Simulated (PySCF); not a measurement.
Bonds broken one at a time in the series Al Cl-H. Isolated molecules, 0 K electronic values unless said otherwise. Strings in code marks are SMILES.

Level of theory: PySCF 2.14.0 with TPSSh-D3(BJ)/def2-TZVP. 

| species | dipole moment (D) |
|---|---|
| whole molecule (`[Cl][Al]([Cl])[Cl]`) | 0.00 |
| radical fragment (`[Cl]`) | 0.00 |
| whole molecule (`[Cl][AlH][Cl]`) | 1.00 |
| radical fragment (`[AlH][Cl]`) | [?] |
| radical fragment (`[AlH2]`) | 0.43 |
| whole molecule (`[AlH3]`) | 0.00 |

Q: What belongs in the gaps?

A: 
- radical fragment (`[AlH][Cl]`), dipole moment (D): 1.49
